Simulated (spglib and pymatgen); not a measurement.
Film: Si3Ru5, Pbam (No. 55), a = 5.2466 Å, b = 9.7820 Å, c = 4.0225 Å, α = β = γ = 90.00°.

Substrate: AlN, P6₃mc (No. 186), a = b = 3.1286 Å, c = 5.0170 Å, α = β = 90.00°, γ = 120.00°; face (110).

Problem. How well do low-index faces of Si3Ru5 match AlN (110)? Give a small common cell within about 3 % in length and 1 % in angle.

Solution. One answer among several that fit: lattice matching after Zur and McGill, cells up to 250 Å², about 3 % in length and 1 % in angle, strain as put on the film; geometry alone, chemistry at the interface ignored.

| film face | film meshes | substrate meshes | area (Å²) | side 1 (Å) | side 2 (Å) | angle (°) | strain 1 (%) | strain 2 (%) |
|---|---|---|---|---|---|---|---|---|
| (100) | 4 | 6 | 163.1 | 10.03 | 16.26 | 90.0 | +2.6 | +1.0 |
| (010) | none | – | – | – | – | – | – | – |
| (001) | 3 | 6 | 163.1 | 11.40 | 14.77 | 75.6 | +2.7 | +3.0 |
| (110) | 5 | 8 | 217.5 | 10.84 | 20.07 | 90.0 | -2.4 | -0.2 |

AlN: The structure is the DFT-relaxed one (GGA, GGA+U or r2SCAN) of Materials Project entry mp-661.

Structure: Materials Project mp-1105935, relaxed with DFT. Analysis: spglib and pymatgen, 0.01 Å.
